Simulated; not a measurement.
The pair A = PH3 (SMILES P) (first 4 atoms), B = C3H8 (SMILES CCC); geometry from B3LYP-D3(BJ)/def2-TZVP.
(charge 0, multiplicity 1):
```
atom    x (Å)    y (Å)    z (Å)
----  -------  -------  -------
P     -0.3439  -0.0123  -0.1792
H      0.0912  -1.3106   0.1888
H     -0.0294  -0.2000  -1.5501
H      0.9072   0.5856   0.1164
C      0.2169   1.2747   3.5337
C      0.4871  -0.2275   3.5555
C     -0.7931  -1.0560   3.6242
H      1.1437   1.8487   3.4745
H     -0.4023   1.5488   2.6763
H     -0.3135   1.5894   4.4358
H      1.1258  -0.4711   4.4097
H      1.0568  -0.5090   2.6649
H     -0.5791  -2.1265   3.6291
H     -1.3600  -0.8248   4.5294
H     -1.4407  -0.8477   2.7693
```

Frozen-core correlation. MP2 and its Hartree–Fock in aug-cc-pV(T+d)Z are density fitted.

Run with an electronic-structure code. Values without a source in brackets are computed.

The counterpoise-corrected interaction energy is E(AB) − E(A in the pair's basis) − E(B in the pair's basis). Total energies (hartree):

```csv
level,AB,A in the pair's basis,B in the pair's basis
HF/aug-cc-pV(D+d)Z,-460.7521841,-342.4777238,-118.2764497
MP2/aug-cc-pV(D+d)Z,-461.3613204,-342.6207401,-118.7386302
HF/aug-cc-pV(T+d)Z,-460.7968334,-342.4904868,-118.3083413
MP2/aug-cc-pV(T+d)Z,-461.5268059,-342.6642507,-118.8601769
CCSD(T)/aug-cc-pV(D+d)Z,-461.4604118,-342.6555105,-118.8031578
```

**Question.** Work out the counterpoise-corrected interaction energy at the basis-set limit: extrapolate the MP2 correlation part as X⁻³, take Hartree–Fock from the larger set, and add the CCSD(T) − MP2 difference of aug-cc-pV(D+d)Z.

**Answer.** 
1. Differences (1 hartree = 627.509 kcal/mol): HF/aug-cc-pV(D+d)Z 1.248; MP2/aug-cc-pV(D+d)Z -1.224; HF/aug-cc-pV(T+d)Z 1.252; MP2/aug-cc-pV(T+d)Z -1.492; CCSD(T)/aug-cc-pV(D+d)Z -1.094.
2. Correlation parts, MP2 less HF: -2.472 in aug-cc-pV(D+d)Z (X = 2), -2.744 in aug-cc-pV(T+d)Z (X = 3).
3. Limit (3³·(-2.744) − 2³·(-2.472))/(3³ − 2³) = -2.859; with HF/aug-cc-pV(T+d)Z it gives -1.607.
4. CCSD(T) less MP2 in aug-cc-pV(D+d)Z: 0.130.
Result: -1.48 kcal/mol, against -1.22 at MP2/aug-cc-pV(D+d)Z. It is an estimate of this method's limit, not of the exact value.
